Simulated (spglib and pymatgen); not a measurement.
## Eu(FeSi)2: one structure

A powder of Eu(FeSi)$_{2}$ is tetragonal.

Simulated powder pattern, Mo Kα, λ = 0.71073 Å (kinematic, ideal powder, no thermal factors, no anomalous dispersion; the 18 strongest lines at most, above 1 %, up to 2θ = 45°):

```csv
2θ (°),I/Imax (%)
11.12,50
14.71,8.4
15.84,67
15.92,19
16.74,100
20.86,42
22.53,20
23.70,15
26.30,33
26.35,18
28.25,27
29.67,14
30.90,16
33.85,8.0
34.26,23
38.65,11
40.06,8.6
41.43,15
```

**Question.** Index the lines and give the lattice centring and cell parameters.

**Answer.** Centring I, a = 3.9257 Å, b = 3.9257 Å, c = 10.2631 Å, α = 90.00°, β = 90.00°, γ = 90.00°. Lines: 11.12° (101), 14.71° (110), 15.84° (103), 15.92° (004), 16.74° (112), 20.86° (200), 22.53° (105), 23.70° (211), 26.30° (213), 26.35° (204), 28.25° (116), 29.67° (220), 30.90° (215), 33.85° (224), 34.26° (312), 38.65° (208), 40.06° (323), 41.43° (316). The structure behind the pattern has space group I4/mmm (No. 139); the lines alone need not fix it.

The structure is the DFT-relaxed one (GGA, GGA+U or r2SCAN) of Materials Project entry mp-582357. By spglib and pymatgen, symprec 0.01 Å.
